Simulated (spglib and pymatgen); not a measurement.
# MoH$_{2}$Cl$_{2}$O$_{3}$ structure problem

The cell below is in an arbitrary setting: basis, origin, orientation and order of atoms are not standard.

```
MoH2Cl2O3
1.0
   -9.26397     0.00000     0.00000
   -9.26397    -3.92988    -7.88999
    0.00000     0.00000     7.88999
Cl H Mo O
4 4 2 6
Direct
  0.04204   0.16713   0.47178
  0.53488   0.16713   0.47178
  0.04224   0.66693   0.47158
  0.53508   0.66693   0.47158
  0.28063   0.75985   0.28097
  0.11085   0.75985   0.28097
  0.29649   0.07421   0.09533
  0.46627   0.07421   0.09533
  0.37676   0.57883   0.44224
  0.20036   0.25523   0.61864
  0.31425   0.64134   0.20543
  0.82371   0.13188   0.96520
  0.26287   0.19272   0.25681
  0.23811   0.21748   0.79575
  0.33901   0.61658   0.69485
  0.75341   0.70218   0.03550
```

**Question.** Determine the space group and list the independent atoms.

**Answer.** Orthorhombic, point group mm2, Pearson symbol oP16; the primitive cell holds 16 atoms. Sites, in one of the equivalent choices of origin:

Space group Pmn2₁ (No. 31); a = 9.264 Å, b = 3.930 Å, c = 7.890 Å, α = β = γ = 90.00°

```csv
atom,site,symmetry,x,y,z
H,4b,1,0.0849,0.1572,0.9526
Mo,2a,m..,0.0000,0.3382,0.2949
Cl,4b,1,0.2464,0.2501,0.2362
O,2a,m..,0.0000,0.2757,0.9956
O,2a,m..,0.0000,0.3004,0.5098
O,2a,m..,0.0000,0.7852,0.2648
```

The structure is the DFT-relaxed one (GGA, GGA+U or r2SCAN) of Materials Project entry mp-731671. Analysis: spglib and pymatgen, 0.01 Å.
